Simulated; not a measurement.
Input file for the program: R-CCSD(T)/def2-SVP on CH6SiSn (SMILES [CH3][Sn][SiH3]), a point of a torsion scan. Elements past Kr take the def2 small-core potentials; no spin–orbit coupling. The run froze 15 orbitals, filled d shells among them.

Input for the program:
```yaml
crystal:
  periodic: [false, false, false]
  atoms:
    - {symbol: C, position_ang: [1.80360623, -0.09872705, 0.10442426]}
    - {symbol: Sn, position_ang: [0.43750223, 0.87997994, -1.39835701]}
    - {symbol: Si, position_ang: [-1.71131973, 0.13394534, -0.10723701]}
    - {symbol: H, position_ang: [1.60906027, -1.16864608, 0.17471822]}
    - {symbol: H, position_ang: [2.85963847, 0.02121651, -0.13649595]}
    - {symbol: H, position_ang: [1.65211712, 0.31536302, 1.10100356]}
    - {symbol: H, position_ang: [-1.81609855, 0.63705097, 1.27366507]}
    - {symbol: H, position_ang: [-1.87678502, -1.32310202, 0.03666193]}
    - {symbol: H, position_ang: [-2.98974621, 0.55474307, -0.71141760]}
basis:
  gaussian:
    orbitals: def2-SVP
magnetization: {spin_polarized: false}
correlation: {method: ccsd_t, electrons: outside_noble_gas}
scf: {lower_state_search: off}
```

The log:

```
WARN dft: RAYON_NUM_THREADS=1 ignored (pool sized by the plan → 1); use --threads N
Functional definition: HF
these checks for a lower state are left out or cut short: stability, starts, cluster_reference, orbital_swaps, neighbouring_geometries, increment
integrals: 0.10 GiB planned
967 factors; integrals over basis functions are off by at most 1.5e-3 eV
mean field: 0.19 GiB planned
mean field evaluation 1: about -14786.7904 eV, gradient 2.5e1 eV
mean field evaluation 2: about -14786.7943 eV, gradient 2.5e1 eV
mean field evaluation 4: about -14789.0458 eV, gradient 2.6e0 eV
mean field evaluation 8: about -14789.0954 eV, gradient 2.1e-4 eV
mean field -14789.09539424 eV, -543.4892313294 hartree, gradient 7.0e-6 eV, S^2 0.000000; 0 other end points of the search recorded, 0 dependent functions left out
15 core orbitals not correlated
reference -14789.09539424 eV, -543.4892313294 hartree; 9, 9 occupied and 64, 64 virtual orbitals, 967 factors
second order -8.64609826 eV of doubles, -0.00000000 eV of singles
coupled cluster: 0.23 GiB planned
cycle   1  -9.68563266 eV  change    -1.0e0 eV  update   8.7e-2
cycle   2  -10.10049933 eV  change   -4.1e-1 eV  update   3.2e-2
cycle   3  -10.14194835 eV  change   -4.1e-2 eV  update   1.1e-2
cycle   4  -10.13868733 eV  change    3.3e-3 eV  update   4.0e-3
cycle   5  -10.13788739 eV  change    8.0e-4 eV  update   1.3e-3
cycle   6  -10.13761385 eV  change    2.7e-4 eV  update   4.9e-4
cycle   7  -10.13760258 eV  change    1.1e-5 eV  update   1.6e-4
cycle   8  -10.13763942 eV  change   -3.7e-5 eV  update   5.5e-5
cycle   9  -10.13763861 eV  change    8.1e-7 eV  update   2.0e-5
perturbative correction -0.28663940 eV, -0.0105338037 hartree
Total energy: -14799.51967225 eV, -543.8723164806 hartree
Checks for a lower state left out: stability, starts, cluster_reference, orbital_swaps, neighbouring_geometries, increment
```

The calculation finished and met its thresholds.

Cost: around 4 core-seconds (rough).
